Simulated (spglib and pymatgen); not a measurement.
Simulated powder pattern, Cu Kα1, λ = 1.54056 Å (kinematic, ideal powder, no thermal factors, no anomalous dispersion; the 14 strongest lines at most, above 1 %, up to 2θ = 90°):

```csv
2θ (°),I/Imax (%)
28.61,100
36.95,55
40.90,8.8
42.42,16
45.99,4.9
56.29,57
59.22,16
63.83,8.3
67.07,9.0
71.40,11
71.89,19
78.65,2.8
86.17,5.3
88.66,3.3
```

To which candidate does the pattern belong?
A) SnO, P4/nmm, origin choice 1 (No. 129), a = b = 3.8137 Å, c = 4.8869 Å, α = β = γ = 90.00°
B) CrO2, P4₂/mnm (No. 136), a = b = 4.4092 Å, c = 2.9139 Å, α = β = γ = 90.00°
C) MgO, Fm-3m (No. 225), a = b = c = 4.1940 Å, α = β = γ = 90.00°
D) CrB4, Immm (No. 71), a = 2.8497 Å, b = 4.7325 Å, c = 5.4598 Å, α = β = γ = 90.00°

B, CrO2, P4₂/mnm (No. 136), a = b = 4.4092 Å, c = 2.9139 Å, α = β = γ = 90.00°

Other candidates: CrB4, DFT-relaxed, Materials Project mp-27710; MgO, DFT-relaxed, Materials Project mp-1265; SnO, DFT-relaxed, Materials Project mp-2097.

Structure: Materials Project mp-19177, relaxed with DFT. (spglib and pymatgen; tolerance 0.01 Å.)
